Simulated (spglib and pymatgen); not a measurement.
**K$_{3}$ScBr$_{6}$ in Fm-3m**

Space group Fm-3m (No. 225); a = b = c = 11.3969 Å, α = β = γ = 90.00°

```json
[
 {"atom": "K", "site": "8c", "symmetry": "-43m", "x": "0.2500", "y": "0.2500", "z": "0.2500"},
 {"atom": "K", "site": "4b", "symmetry": "m-3m", "x": "0.5000", "y": "0.5000", "z": "0.5000"},
 {"atom": "Sc", "site": "4a", "symmetry": "m-3m", "x": "0.0000", "y": "0.0000", "z": "0.0000"},
 {"atom": "Br", "site": "24e", "symmetry": "4m.m", "x": "0.0000", "y": "0.0000", "z": "0.2315"}
]
```

Task: List all atoms of the conventional cell.

Result: 40 atoms, in fractional coordinates:

```csv
atom,x,y,z
K,0.2500,0.2500,0.2500
K,0.2500,0.2500,0.7500
K,0.2500,0.7500,0.2500
K,0.2500,0.7500,0.7500
K,0.7500,0.2500,0.2500
K,0.7500,0.2500,0.7500
K,0.7500,0.7500,0.2500
K,0.7500,0.7500,0.7500
K,0.0000,0.0000,0.5000
K,0.0000,0.5000,0.0000
K,0.5000,0.0000,0.0000
K,0.5000,0.5000,0.5000
Sc,0.0000,0.0000,0.0000
Sc,0.0000,0.5000,0.5000
Sc,0.5000,0.0000,0.5000
Sc,0.5000,0.5000,0.0000
Br,0.0000,0.0000,0.2315
Br,0.0000,0.0000,0.7685
Br,0.0000,0.2315,0.0000
Br,0.0000,0.2685,0.5000
Br,0.0000,0.5000,0.2685
Br,0.0000,0.5000,0.7315
Br,0.0000,0.7315,0.5000
Br,0.0000,0.7685,0.0000
Br,0.2315,0.0000,0.0000
Br,0.2315,0.5000,0.5000
Br,0.2685,0.0000,0.5000
Br,0.2685,0.5000,0.0000
Br,0.5000,0.0000,0.2685
Br,0.5000,0.0000,0.7315
Br,0.5000,0.2315,0.5000
Br,0.5000,0.2685,0.0000
Br,0.5000,0.5000,0.2315
Br,0.5000,0.5000,0.7685
Br,0.5000,0.7315,0.0000
Br,0.5000,0.7685,0.5000
Br,0.7315,0.0000,0.5000
Br,0.7315,0.5000,0.0000
Br,0.7685,0.0000,0.0000
Br,0.7685,0.5000,0.5000
```

Coordinates from mp-1110923 of the Materials Project (computed, not measured). Analysis: spglib and pymatgen, 0.01 Å.
